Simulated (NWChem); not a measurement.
Isomers of C₂H₅ClF₂Si, each optimised at PBE0/def2-SVP with NWChem, gas phase unless a solvent is named. Flexible species stand in one conformer each, which need not be the lowest.  Relative energies count from the lowest isomer at each level and are electronic, without zero-point energy, on those geometries.

A: F[C@@H](CCl)[SiH2]F
B: FC(F)C[SiH2]Cl
C: C[Si@@H](Cl)C(F)F
D: Cl[SiH2]C(C)(F)F

Q: Rank them by relative energy, PBE0/def2-SVP (kcal/mol), lowest first.

A: B (0.0), C (3.8), D (6.6), A (12.1)
